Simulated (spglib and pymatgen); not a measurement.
Cs$_{2}$ZnFe(CN)$_{6}$ structure problem

Cs$_{2}$ZnFe(CN)$_{6}$: cubic, a = 10.4523 Å, b = 10.4523 Å, c = 10.4523 Å, α = 90.00°, β = 90.00°, γ = 90.00°.

Q: Give the spacings of the planes (1 -2 1) and (-1 -2 3) and the angle between them.

A: d(1 -2 1) = 4.267 Å, d(-1 -2 3) = 2.793 Å, angle between normals 49.1°; both lie in the zone [-1 -1 -1].

Q: Compute d for (-1 -1 2) and (1 -1 1) and their interplanar angle.

A: d(-1 -1 2) = 4.267 Å, d(1 -1 1) = 6.035 Å, angle between normals 61.9°; both lie in the zone [132].

Q: Compute d for (-1 0 2) and (-2 1 3) and their interplanar angle.

A: d(-1 0 2) = 4.674 Å, d(-2 1 3) = 2.793 Å, angle between normals 17.0°; both lie in the zone [-2 -1 -1].

The structure is the DFT-relaxed one (GGA, GGA+U or r2SCAN) of Materials Project entry mp-570545. Worked out with spglib and pymatgen to 0.01 Å.
